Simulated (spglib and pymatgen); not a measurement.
**Ba(PRh)₂: one structure**

```cif
data_Ba2P4Rh4
_chemical_formula_sum 'Ba2 P4 Rh4'
_space_group_name_H-M_alt 'I4/mmm'
_space_group_IT_number 139
_space_group_name_Hall '-I 4 2'
_cell_length_a 3.95006
_cell_length_b 3.95006
_cell_length_c 12.79087
_cell_angle_alpha 90.000
_cell_angle_beta 90.000
_cell_angle_gamma 90.000
loop_
_atom_site_label
_atom_site_type_symbol
_atom_site_symmetry_multiplicity
_atom_site_Wyckoff_symbol
_atom_site_fract_x
_atom_site_fract_y
_atom_site_fract_z
_atom_site_occupancy
Ba1 Ba 2 a 0.00000 0.00000 0.00000 1
P1 P 4 e 0.00000 0.00000 0.34907 1
Rh1 Rh 4 d 0.00000 0.50000 0.25000 1
```

**Question.** Which lines does a powder of this crystal give with Ag Kα radiation (λ = 0.560885 Å)?

**Answer.** Simulated powder pattern, Ag Kα, λ = 0.560885 Å (kinematic, ideal powder, no thermal factors, no anomalous dispersion; the 30 strongest lines at most, above 1 %, up to 2θ = 30°):

| 2θ (°) | I/Imax (%) | hkl |
|---|---|---|
| 5.03 | 23 | (002) |
| 8.52 | 22 | (101) |
| 10.06 | 36 | (004) |
| 11.11 | 48 | (103) |
| 12.58 | 100 | (112) |
| 15.01 | 10.0 | (105) |
| 15.32 | 9.1 | (114) |
| 16.33 | 38 | (200) |
| 17.09 | 4.0 | (202) |
| 18.44 | 6.3 | (211) |
| 19.05 | 46 | (116) |
| 19.21 | 26 | (204) |
| 19.47 | 1.7 | (107) |
| 19.79 | 19 | (213) |
| 20.20 | 8.1 | (008) |
| 22.25 | 6.5 | (215) |
| 23.17 | 13 | (220) |
| 23.72 | 1.4 | (222) |
| 24.21 | 4.2 | (109) |
| 25.32 | 11 | (224) |
| 25.51 | 1.5 | (217) |
| 25.76 | 4.4 | (303) |
| 26.08 | 15 | (208) |
| 26.45 | 23 | (312) |
| 27.72 | 1.7 | (305) |
| 27.90 | 2.7 | (314) |
| 27.91 | 7.4 | (1 1 10) |
| 29.12 | 2.2 | (1 0 11) |
| 29.34 | 4.7 | (219) |
| 29.77 | 1.5 | (321) |

The structure is the DFT-relaxed one (GGA, GGA+U or r2SCAN) of Materials Project entry mp-8583. (spglib and pymatgen; tolerance 0.01 Å.)
